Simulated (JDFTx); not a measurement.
ScIr(100) slab cut from bulk ScIr (space group Pm-3m, indices of the conventional cell, lattice of the Materials Project entry mp-1129, not re-optimised): 5 atoms in 5 planes, a 1x1 cell of 10.36 Å² (|a| = 3.218, |b| = 3.218 Å), 6.4 Å between the outermost planes, Ir outermost, slab composition Sc2Ir3, cell height 22.4 Å, 6×6×1 k mesh, Fermi smearing 0.01 Ha, no spin polarisation. Whether this polymorph is the ambient one wasn't checked. Neither spin polarisation nor a larger cell was tried.

All numbers are PBE, GBRV ultrasoft potentials, plane waves to 20/100 Ha results from a modified build of JDFTx, not measurements. Vacuum. The outer atoms relax from bulk positions, keeping the cell's symmetry; the lattice is not PBE's own optimum in this code, and that strain can shift the moves by a few hundredths of an ångström. Input:

```
lattice \
  6.0818756622 0.0000000000 0.0000000000 \
  0.0000000000 6.0818756622 0.0000000000 \
  0.0000000000 0.0000000000 42.3298651916
coords-type Lattice
ion Ir 0.0000000000 0.0000000000 -0.1436781250 1
ion Ir 0.0000000000 0.0000000000 0.0000000000 0
ion Ir 0.0000000000 0.0000000000 0.1436781250 1
ion Sc 0.5000000000 0.5000000000 -0.0718390630 0
ion Sc 0.5000000000 0.5000000000 0.0718390620 0
ion-species pseudo/ir_pbe_v1.2.upf
ion-species pseudo/sc_pbe_v1.upf
elec-cutoff 20 100
elec-ex-corr gga-PBE
coulomb-interaction Slab 001
coulomb-truncation-embed 0 0 0
kpoint-folding 6 6 1
elec-smearing Fermi 0.01
lcao-params 10
elec-n-bands 46
electronic-scf nIterations 100 energyDiffThreshold 1e-07
ionic-minimize nIterations 10 energyDiffThreshold 1e-5 knormThreshold 4e-4
dump-name vac.$VAR
dump End State Ecomponents EigStats BandEigs Forces ElecDensity IonicPositions Fillings Kpoints Dtot
```

**Question.** How far do the free atoms of the upper face move along the normal, and how much energy is released?

**Answer.** Ir (atom 3) -0.25 Å (positive: outward). The free energy falls by 0.346 eV per cell, 268 mJ/m².
